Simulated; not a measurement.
# Se on Cu(100): change of the work function, part 2 of 3

Aim: the work function of Cu(100) at several coverages of Se (hollow site), and the dipole that each adsorbate carries.

Plane-wave DFT, PBE, built-in PAW.

So far, work function, upper face (eV): step 2 (the clean slab) 4.57.

### 3. Adsorbate added, k-mesh 6×6×1, coverage 0.25 ML

System of this step: Se/Cu(100). The cell holds 17 atoms: 16 Cu and 1 Se. Its edges and angles: a = 5.105 Å, b = 5.105 Å, c = 25.283 Å, α = 90.0°, β = 90.0°, γ = 90.0°. Vacuum lies along c.

The clean slab as it ended is repeated in the plane and the adsorbate is set on one face; the cell's size fixes the coverage, and the k-mesh shrinks with it to keep the sampling density about even. Adsorbate and upper layers relax, since the dipole depends on the height.

input.yaml

```yaml
crystal:
  lattice:
    - [5.1053109602, 0.0, 0.0]
    - [0.0, 5.1053109602, 0.0]
    - [0.0, 0.0, 25.2832078508]
  atoms:
    - { symbol: Cu, position: [0.25, 0.25, 0.3559674885] }
    - { symbol: Cu, position: [0.0, 0.0, 0.4273587459] }
    - { symbol: Cu, position: [0.25, 0.25, 0.4999891624] }
    - { symbol: Cu, position: [0.0, 0.0, 0.5702587075] }
    - { symbol: Cu, position: [0.25, 0.75, 0.3559674885] }
    - { symbol: Cu, position: [0.0, 0.5, 0.4273587459] }
    - { symbol: Cu, position: [0.25, 0.75, 0.4999891624] }
    - { symbol: Cu, position: [0.0, 0.5, 0.5702587075] }
    - { symbol: Cu, position: [0.75, 0.25, 0.3559674885] }
    - { symbol: Cu, position: [0.5, 0.0, 0.4273587459] }
    - { symbol: Cu, position: [0.75, 0.25, 0.4999891624] }
    - { symbol: Cu, position: [0.5, 0.0, 0.5702587075] }
    - { symbol: Cu, position: [0.75, 0.75, 0.3559674885] }
    - { symbol: Cu, position: [0.5, 0.5, 0.4273587459] }
    - { symbol: Cu, position: [0.75, 0.75, 0.4999891624] }
    - { symbol: Cu, position: [0.5, 0.5, 0.5702587075] }
    - { symbol: Se, position: [0.25, 0.25, 0.6440325115] }
kpoints:
  mp_grid: { grid: [6, 6, 1] }
hamiltonian:
  xc: pbe
scf:
  occupations: { method: fermi_dirac, width: 0.1 }
  convergence: { dr2_threshold: 1.0e-08 }
efield:
  axis: 3
  dipole_correction: true
  ramp_position: 0.97
  ramp_width: 0.06
relax:
  f_tol: 0.02
  max_steps: 60
  constraints: [{ sites: [0, 1, 4, 5, 8, 9, 12, 13] }]
output:
  dos: { projected: true, e_range: [-8, 4] }
  write_potential: true
  write_density: true
  volumetric_format: npy
  elf: true
```

Run with:

```
$ dft run input.yaml --threads 4 --pin off --max-ram 6144MiB --backend cpu --events-out ev --progress --plain --runs-dir out
```

Numbers of over 12 decimals in the logs are rounded to 6 here.

Log:

```text
[...]
Crystal: 17 atoms, lattice volume = 658.987 Å³
Basis set: ecut = 420 eV, 12821 PW (Γ), exchange–correlation on 72×72×360 points (8 copies of the dense FFT grid, shifted against one another)
Bands: 192, of which v1, the nominal top of the filled ones, is band 160 counted from 1 (159 counted from 0)
Symmetry: 8 space group operations
[...]
k-points: 10 of 36
[...]
SCF iter   1: F=—  HF=-111468.602387 eV  |F-HF|=—  |Δ(HF+E_count)|=         —  Δρ=3.25e-3  dr2=8.33e-1  ethr=1.77e-3  p=-0.152 e·Å  D=-4.16e-2 V/Å  ΔV_dip=1.05 eV  dr2_dipole=3.65e-1  V_vac-E_F(+/−)=5.40/4.35 eV  ⟨swp⟩=9.4  Hψ=8962  notcnv=0  defer=101
[...]
SCF iter  12: F=-111468.590381 eV  HF=-111468.590381 eV  |F-HF|=7.85e-8  |Δ(HF+E_count)|=   4.76e-8  Δρ=1.15e-6  dr2=9.52e-9  ethr=3.13e-12  p=-0.105 e·Å  D=-2.89e-2 V/Å  ΔV_dip=0.73 eV  dr2_dipole=1.33e-9  V_vac-E_F(+/−)=5.27/4.54 eV  ⟨swp⟩=16.5  Hψ=16332  notcnv=0
SCF 1 converged in 12 iterations: F = -111468.590381 eV  dr2 = 9.52e-9
[...]
relax step   1: F+E_penalty+E_count = -111468.59038104 eV  Δ(F+E_penalty+E_count) = +0.000e0 eV  max|allowed force component| = 1.947e0 eV/Å  Δτ_max = 0.0000 Å  (12 SCF iters, accepted)
[...]
SCF iter  12: F=-111468.881409 eV  HF=-111468.881408 eV  |F-HF|=6.33e-8  |Δ(HF+E_count)|=   1.83e-7  Δρ=1.16e-6  dr2=8.60e-9  ethr=3.13e-12  p=-0.070 e·Å  D=-1.91e-2 V/Å  ΔV_dip=0.48 eV  dr2_dipole=1.57e-9  V_vac-E_F(+/−)=5.02/4.54 eV  ⟨swp⟩=13.8  Hψ=13616  notcnv=0
SCF 2 converged in 12 iterations: F = -111468.881409 eV  dr2 = 8.60e-9
relax step   2: F+E_penalty+E_count = -111468.88140856 eV  Δ(F+E_penalty+E_count) = -2.910e-1 eV  max|allowed force component| = 5.758e-1 eV/Å  Δτ_max = 0.1955 Å  (12 SCF iters, accepted)
SCF iter   1: F=—  HF=-111468.928505 eV  |F-HF|=—  |Δ(HF+E_count)|=         —  Δρ=1.78e-3  dr2=3.03e-2  ethr=1.25e-4  p=-0.070 e·Å  D=-1.91e-2 V/Å  ΔV_dip=0.48 eV  dr2_dipole=9.37e-3  V_vac-E_F(+/−)=5.01/4.53 eV  ⟨swp⟩=4.0  Hψ=3878  notcnv=0  defer=194
[...]
SCF iter  11: F=-111468.924031 eV  HF=-111468.924031 eV  |F-HF|=3.74e-8  |Δ(HF+E_count)|=   3.46e-8  Δρ=8.77e-7  dr2=3.32e-9  ethr=3.13e-12  p=-0.059 e·Å  D=-1.62e-2 V/Å  ΔV_dip=0.41 eV  dr2_dipole=7.46e-11  V_vac-E_F(+/−)=4.95/4.54 eV  ⟨swp⟩=13.9  Hψ=13774  notcnv=0
SCF 3 converged in 11 iterations: F = -111468.924031 eV  dr2 = 3.32e-9
relax step   3: F+E_penalty+E_count = -111468.92403102 eV  Δ(F+E_penalty+E_count) = -4.262e-2 eV  max|allowed force component| = 1.520e-1 eV/Å  Δτ_max = 0.0680 Å  (11 SCF iters, accepted)
SCF iter   1: F=—  HF=-111468.930454 eV  |F-HF|=—  |Δ(HF+E_count)|=         —  Δρ=1.10e-3  dr2=3.42e-3  ethr=1.77e-5  p=-0.059 e·Å  D=-1.62e-2 V/Å  ΔV_dip=0.41 eV  dr2_dipole=4.88e-5  V_vac-E_F(+/−)=4.95/4.54 eV  ⟨swp⟩=3.0  Hψ=3440  notcnv=0  defer=196
[...]
SCF iter  10: F=-111468.929073 eV  HF=-111468.929073 eV  |F-HF|=4.56e-8  |Δ(HF+E_count)|=   6.34e-9  Δρ=6.01e-7  dr2=1.54e-9  ethr=3.13e-12  p=-0.060 e·Å  D=-1.64e-2 V/Å  ΔV_dip=0.42 eV  dr2_dipole=6.28e-12  V_vac-E_F(+/−)=4.95/4.54 eV  ⟨swp⟩=12.9  Hψ=13246  notcnv=0
SCF 4 converged in 10 iterations: F = -111468.929073 eV  dr2 = 1.54e-9
relax step   4: F+E_penalty+E_count = -111468.92907256 eV  Δ(F+E_penalty+E_count) = -5.042e-3 eV  max|allowed force component| = 1.860e-2 eV/Å  Δτ_max = 0.0151 Å  (10 SCF iters, accepted)
NSCF: frozen V_eff on 10 k-points
[...]
SCF converged after 10 iterations
Free energy (F): -111468.929073 eV
[...]
Internal energy: -111468.724707 eV  (E = F + TS)
E sigma→0 (E₀):  -111468.826890 eV
Entropy (-TS):   -0.204366 eV (-12.022 meV/atom)
Fermi energy:    1.937387 eV
Dipole field:    D = -0.016441 V/Å  (p = -0.059873 e·Å, saw-weighted, corrected)
Work function:   Φ+ = 4.9527 eV   Φ− = 4.5371 eV
[...]
--- Forces (eV/Å), atoms counted from 1 ---
  atom   1  Cu     0.00000000     0.00000000     0.14227487
  atom   2  Cu    -0.05259160    -0.05259160    -0.12222336
  atom   3  Cu     0.00000000     0.00000000     0.01245855
  atom   4  Cu     0.00974518     0.00974518     0.00478845
  atom   5  Cu    -0.00000000     0.00000000     0.09581280
  atom   6  Cu    -0.05259160     0.05259160    -0.12222336
  atom   7  Cu     0.00000000     0.00000000    -0.00757595
  atom   8  Cu     0.00974518    -0.00974518     0.00478845
  atom   9  Cu     0.00000000     0.00000000     0.09581280
  atom  10  Cu     0.05259160    -0.05259160    -0.12222336
  atom  11  Cu     0.00000000     0.00000000    -0.00757595
  atom  12  Cu    -0.00974518     0.00974518     0.00478845
  atom  13  Cu    -0.00000000     0.00000000     0.15396889
  atom  14  Cu     0.05259160     0.05259160    -0.12222336
  atom  15  Cu     0.00000000     0.00000000     0.00316081
  atom  16  Cu    -0.00974518    -0.00974518     0.00478845
  atom  17  Se    -0.00000000     0.00000000    -0.01860300
  max |Σ_I F_I| component: 5.82e-6 eV/Å
--- Band table (eV; the first three rows and the last of 10) ---
  k-point 0: bands = [... 156 lower, 1.5240, 1.5240, 1.5622, 1.5664, 1.6813, 1.7669, 1.8969, 1.8969, ... 28 higher]
  k-point 1: bands = [... 156 lower, 1.0171, 1.0879, 1.7236, 1.8250, 1.8855, 2.1607, 2.3513, 3.1012, ... 28 higher]
  k-point 2: bands = [... 156 lower, 1.1516, 1.2700, 2.1448, 2.1585, 2.3166, 2.5823, 2.9192, 3.3538, ... 28 higher]
  k-point 9: bands = [... 156 lower, 0.6609, 0.7351, 1.3348, 1.3348, 1.6873, 2.0922, 2.9683, 2.9683, ... 28 higher]
--- Relaxed structure (4 steps of the walk, 4 accepted, 0 SCFs on fresh bases) ---
  F+E_penalty+E_count = -111468.92907256 eV   max|allowed force component| = 1.860e-2 eV/Å
  atoms:
    - { symbol: Cu, position: [0.25, 0.25, 0.3559674885] }
    - { symbol: Cu, position: [0.0, 0.0, 0.4273587459] }
    - { symbol: Cu, position: [0.25, 0.25, 0.498231] }
    - { symbol: Cu, position: [-0.00389672, -0.00389672, 0.571951] }
    - { symbol: Cu, position: [0.25, 0.750000, 0.3559674885] }
    - { symbol: Cu, position: [0.0, 0.5, 0.4273587459] }
    - { symbol: Cu, position: [0.25, 0.750000, 0.499435] }
    - { symbol: Cu, position: [-0.00389672, 0.503897, 0.571951] }
    - { symbol: Cu, position: [0.750000, 0.25, 0.3559674885] }
    - { symbol: Cu, position: [0.5, 0.0, 0.4273587459] }
    - { symbol: Cu, position: [0.750000, 0.25, 0.499435] }
    - { symbol: Cu, position: [0.503897, -0.00389672, 0.571951] }
    - { symbol: Cu, position: [0.750000, 0.750000, 0.3559674885] }
    - { symbol: Cu, position: [0.5, 0.5, 0.4273587459] }
    - { symbol: Cu, position: [0.750000, 0.750000, 0.501796] }
    - { symbol: Cu, position: [0.503897, 0.503897, 0.571951] }
    - { symbol: Se, position: [0.25, 0.25, 0.633691] }
```

Wall time 1.9 min (4 threads of Intel Xeon Platinum 8375C at 2.90GHz (Ice Lake), shared host); peak memory 3.4 GiB.

The steps of the relaxation:

| step | energy less that of the first step (eV) | largest force component (eV/Å) |
| --- | --- | --- |
| 1 | 0.0000 | 1.9473 |
| 2 | -0.2910 | 0.5758 |
| 3 | -0.3337 | 0.1520 |
| 4 | -0.3387 | 0.0186 |

The run keeps the 8 symmetry operations that it works with, so distortions that break them were not tested.

The atoms that moved most (Å):

| atom | dx | dy | dz | length |
| --- | --- | --- | --- | --- |
| Se17 | 0.000 | 0.000 | -0.261 | 0.261 |
| Cu4 | -0.020 | -0.020 | 0.043 | 0.051 |
| Cu12 | 0.020 | -0.020 | 0.043 | 0.051 |
| Cu8 | -0.020 | 0.020 | 0.043 | 0.051 |
| Cu16 | 0.020 | 0.020 | 0.043 | 0.051 |
| Cu15 | 0.000 | 0.000 | 0.046 | 0.046 |
| Cu3 | 0.000 | 0.000 | -0.044 | 0.044 |
| Cu11 | 0.000 | 0.000 | -0.014 | 0.014 |

The relaxed structure:

```xyz
17
Lattice="5.1053 0.0000 0.0000 0.0000 5.1053 0.0000 0.0000 0.0000 25.2832" Properties=species:S:1:pos:R:3
Cu    1.2763    1.2763    9.0000
Cu    0.0000    0.0000   10.8050
Cu    1.2763    1.2763   12.5969
Cu   -0.0199   -0.0199   14.4608
Cu    1.2763    3.8290    9.0000
Cu    0.0000    2.5527   10.8050
Cu    1.2763    3.8290   12.6273
Cu   -0.0199    2.5725   14.4608
Cu    3.8290    1.2763    9.0000
Cu    2.5527    0.0000   10.8050
Cu    3.8290    1.2763   12.6273
Cu    2.5725   -0.0199   14.4608
Cu    3.8290    3.8290    9.0000
Cu    2.5527    2.5527   10.8050
Cu    3.8290    3.8290   12.6870
Cu    2.5725    2.5725   14.4608
Se    1.2763    1.2763   16.0217
```

Numbers from this step:

```yaml
energy_at_zero_smearing: -111468.8269 eV
work_function_upper_face: 4.953 eV
work_function_lower_face: 4.537 eV
dipole_along_the_normal: -0.05987 e·Å
step_between_the_vacuum_levels: 0.4157 eV
```

Running mean over 1.805 Å of the planar mean; the ramp of the sawtooth is left out. Table of electron's electrostatic potential energy less the Fermi level by z:

| z (Å) | electron's electrostatic potential energy less the Fermi level (eV) |
| --- | --- |
| 3.5 | 4.54 |
| 4.0 | 4.54 |
| 4.5 | 4.54 |
| 5.0 | 4.53 |
| 5.5 | 4.53 |
| 6.0 | 4.50 |
| 6.5 | 4.40 |
| 7.0 | 4.06 |
| 7.5 | 2.65 |
| 8.0 | -1.47 |
| 8.5 | -6.20 |
| 9.0 | -8.33 |
| 9.5 | -8.65 |
| 10.0 | -8.74 |
| 10.5 | -8.81 |
| 11.0 | -8.77 |
| 11.5 | -8.61 |
| 12.0 | -8.60 |
| 12.5 | -8.72 |
| 13.0 | -8.67 |
| 13.5 | -8.59 |
| 14.0 | -8.69 |
| 14.5 | -8.78 |
| 15.0 | -7.14 |
| 15.5 | -3.03 |
| 16.0 | 0.503 |
| 16.5 | 2.19 |
| 17.0 | 3.36 |
| 17.5 | 4.30 |
| 18.0 | 4.80 |
| 18.5 | 4.92 |
| 19.0 | 4.94 |
| 19.5 | 4.95 |
| 20.0 | 4.95 |
| 20.5 | 4.95 |
| 21.0 | 4.95 |
| 21.5 | 4.95 |
| 22.0 | 4.95 |

The density of states has structure finer than the step of the table below, so its rows give means over 0.25 eV, whole bins alone (the curve runs from -8 to 1.98 eV). Peaks (eV: height): -2.890: 97.8, -2.830: 91.9, -2.740: 112, -2.530: 73.8, -2.380: 101, -1.740: 99.5, -1.530: 98.8.

Density of states against energy, zero at the Fermi level; means over each step:

| energy (eV) | density of states (states/eV a cell) |
| --- | --- |
| -7.75 | 1.17 |
| -7.50 | 1.25 |
| -7.25 | 1.21 |
| -7.00 | 2.33 |
| -6.75 | 3.10 |
| -6.50 | 2.34 |
| -6.25 | 3.09 |
| -6.00 | 2.86 |
| -5.75 | 4.21 |
| -5.50 | 4.31 |
| -5.25 | 5.18 |
| -5.00 | 11.2 |
| -4.75 | 14.1 |
| -4.50 | 21.5 |
| -4.25 | 22.2 |
| -4.00 | 36.7 |
| -3.75 | 38.6 |
| -3.50 | 31.5 |
| -3.25 | 45.3 |
| -3.00 | 51.2 |
| -2.75 | 65.8 |
| -2.50 | 55.8 |
| -2.25 | 64.2 |
| -2.00 | 64.3 |
| -1.75 | 74.9 |
| -1.50 | 52.9 |
| -1.25 | 13.3 |
| -1.00 | 9.44 |
| -0.75 | 6.19 |
| -0.50 | 6.10 |
| -0.25 | 5.26 |
| 0.00 | 6.65 |
| 0.25 | 6.58 |
| 0.50 | 5.15 |
| 0.75 | 3.40 |
| 1.00 | 6.31 |
| 1.25 | 3.58 |
| 1.50 | 5.56 |
| 1.75 | 3.16 |

Projected DOS per atom over height of the atomic layer and energy from the Fermi level. Layers: Cu4 Cu4 Cu4 Cu4 Se from below.

Ten even steps from '_' (0.02 states/eV) to '@' (5.74 states/eV), each cell a mean:
```
__________
__________
__________
__________
__________
________..
______..::
++----::..
@@****##__
%%++++##__
++++****..
--==++==..
::------::
..==--::..
__::::..::
____..__..
__________
__________
__________
__________
__________
__________
```
Columns: height of the atomic layer (Å) from 9 to 16.0 (not evenly spaced); rows upwards: energy from the Fermi level (eV) from -7.96 to 1.95.

Valence density in the ca plane at fractional y = 0.250, with atoms of Cu and Se within 0.2 Å of it. It is the smooth field of the valence electrons, not physical close to the nuclei.

Ten steps, logarithmic in the rise over the least value, from '0' (0 e/Å³) to '9' (45 e/Å³), each cell a mean:
```
00001110000000111000000000000000000000000000
00014431000001443100000000000000000000000000
00137962000013796200000000000000000000000000
00148973100014897210000000000000000000000000
00025752000012575100000000000000000000000000
00012211000001221100000000000000000000000000
00000100001000110000000000000000000000000000
00001110000001111000011111100000000000000000
00014431000012443100011343210000000000000000
00137962000014796200012587310000000000000000
00148973100014897200012688410000000000000000
00025752000013674100012465210000000000000000
00012211000001221100011222100000000000000000
00000100001000110000001110000000000000000000
```
Columns run along c (16.0 Å, from fractional 0.29 to 0.92 of the cell), rows up along a (5.1 Å). Atoms in or near the plane, at fractional coordinates: Cu at (0.36, 0.25), Cu at (0.50, 0.25), Cu at (0.36, 0.75), Cu at (0.50, 0.75), Se at (0.63, 0.25).

Electrostatic potential energy in the ca plane at fractional y = 0.250, with atoms of Cu and Se within 0.2 Å of it. With pseudopotentials it is smooth inside the atoms' cores, unlike the true potential.

Ten even steps from '0' (-49 eV) to '9' (7 eV), each cell a mean:
```
99998889999999888999999999999999999999999999
99974258999997424899999999999999999999999999
99840016999984001689999999999999999999999999
99830005899983000589999999999999999999999999
99851027999985102799999999999999999999999999
99986678999998667899999999999999999999999999
99999899998999989999899999999999999999999999
99998889999999888999998877899999999999999999
99974258999987325899987555689999999999999999
99840016999983001699985677579999999999999999
99830005899983000589985677579999999999999999
99851027999985102799986566589999999999999999
99986678999998667899998666799999999999999999
99999899998999989999899989999999999999999999
```
Columns run along c (16.0 Å, from fractional 0.29 to 0.92 of the cell; values clipped at the 3rd and 97th percentile), rows up along a (5.1 Å). Atoms in or near the plane, at fractional coordinates: Cu at (0.36, 0.25), Cu at (0.50, 0.25), Cu at (0.36, 0.75), Cu at (0.50, 0.75), Se at (0.63, 0.25).

ELF in the ca plane at fractional y = 0.250, with atoms of Cu and Se within 0.2 Å of it. It is the smooth field of the valence electrons, not physical close to the nuclei.

Values, 8 rows by 16 columns, each cell a mean:
```
0.15 0.19 0.21 0.23 0.24 0.19 0.22 0.21 0.26 0.29 0.12 0.01 0.00 0.00 0.00 0.00
0.13 0.40 0.34 0.22 0.20 0.54 0.21 0.21 0.10 0.03 0.01 0.00 0.00 0.00 0.00 0.00
0.13 0.31 0.28 0.22 0.20 0.39 0.20 0.22 0.13 0.06 0.02 0.00 0.00 0.00 0.00 0.00
0.15 0.20 0.23 0.23 0.26 0.20 0.24 0.21 0.36 0.45 0.21 0.03 0.00 0.00 0.00 0.00
0.13 0.19 0.21 0.23 0.24 0.19 0.21 0.26 0.67 0.78 0.55 0.09 0.00 0.00 0.00 0.00
0.11 0.40 0.34 0.22 0.20 0.54 0.18 0.31 0.50 0.66 0.71 0.15 0.01 0.00 0.00 0.00
0.12 0.31 0.28 0.22 0.21 0.40 0.18 0.31 0.59 0.72 0.68 0.14 0.01 0.00 0.00 0.00
0.15 0.20 0.23 0.23 0.26 0.20 0.23 0.24 0.61 0.74 0.46 0.07 0.00 0.00 0.00 0.00
```
Columns run along c (16.0 Å, from fractional 0.29 to 0.92 of the cell), rows up along a (5.1 Å). Atoms in or near the plane, at fractional coordinates: Cu at (0.36, 0.25), Cu at (0.50, 0.25), Cu at (0.36, 0.75), Cu at (0.50, 0.75), Se at (0.63, 0.25).

The relaxation took 4 steps and lowered the energy by 0.34 eV; the largest force on the free atoms ends at 0.019 eV/Å.

By hand: a sheet of dipoles makes a step −p/(ε₀A) in the electron's potential. With e/ε₀ = 180.95 V·Å, p = -0.05987 e·Å and A = 26.06 Å², that is −180.95 × (-0.05987) / 26.06 = +0.416 eV, and the two vacuum levels of the run differ by +0.416 eV.

The covered face has 4.95 eV, +0.38 eV against the clean one; the bare back face has moved by -0.04 eV, a measure of how thin the slab is.

(Continued in part 3 of 3.)

[Logs are printed without paths, hosts, clocks, repeated set-up lines and the standing remarks that a program may print on its own settings, such as how far it seeks lower states.]

[Hosts, paths, dates, database ids (printed as entryN), source tags and the programs' standing remarks are cut or masked in the printed files.]

[Maps of the electrostatic potential energy from the program leave out the sawtooth potential of an applied field or a dipole correction, so their vacuum need not be flat; planar profiles and work functions include it.]

[The density of states shown here was stored with 400 of the rows of the run's finer table, so its peaks can read low, often by over a quarter, or be missed, and its means over a window can be off by a tenth or more.]
